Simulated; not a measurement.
**Relaxation of the atoms of VSi2 (P1, 9 atoms in the cell) at several settings**

```
VSi2
1.0
    4.53480     0.00000     0.00000
   -2.26740     3.92725     0.00000
    0.00000     0.00000     6.31890
V Si
3 6
Direct
  0.99911   0.51442   0.17368
  0.45917   0.99976   0.49471
  0.48265   0.46320   0.82027
  0.82173   0.66844   0.51435
  0.15295   0.82068   0.83818
  0.33821   0.18207   0.16858
  0.18488   0.32287   0.50735
  0.88977   0.18611   0.82769
  0.67153   0.84245   0.15520
```

Base: PBEsol, PAW files made with PBE. Its settings: basis.ecutwfc = 420 eV; kpoints.mp_grid.grid = 5 5 3; hamiltonian.xc = pbesol; hamiltonian.pseudopotentials = {kind: paw} (the program's default PAW files); scf.occupations.method = fermi_dirac; scf.occupations.width = 0.136 eV. Starting volume 12.50 Å³ per atom.

Each line gives the change from the base single point and the result:

- atoms moved at random; relax: default → atoms; relax.f_tol: default → 0.005 eV/Å: pressure -0.60 GPa; largest force (vector length) 0.002 eV/Å; relaxation steps 5; free energy against the base single point -126.5 meV/atom.
- atoms moved at random; relax: default → atoms; relax.f_tol: default → 0.1 eV/Å: pressure -0.61 GPa; largest force (vector length) 0.014 eV/Å; relaxation steps 4; free energy against the base single point -126.5 meV/atom.
- atoms moved at random; scf.convergence.dr2_threshold: default (1e-07 eV) → 0.001 eV; relax: default → atoms; relax.f_tol: default → 0.03 eV/Å: pressure -0.61 GPa; largest force (vector length) 0.014 eV/Å; relaxation steps 3; free energy against the base single point -126.5 meV/atom.

The starting cell comes from a database of computed structures (which also holds hypothetical and non-ambient phases and stackings), without a prior relaxation at this level. Its atoms were displaced at random from the sites of space group no. 180. Spin polarisation is off. In the base run, forces exceed 1 eV/Å. The program's pressure includes its estimate of the finite-basis (Pulay) stress. Without a gap this mesh is coarse (it stands for a supercell whose shortest vector is 19 Å).

Keys are those of the program.
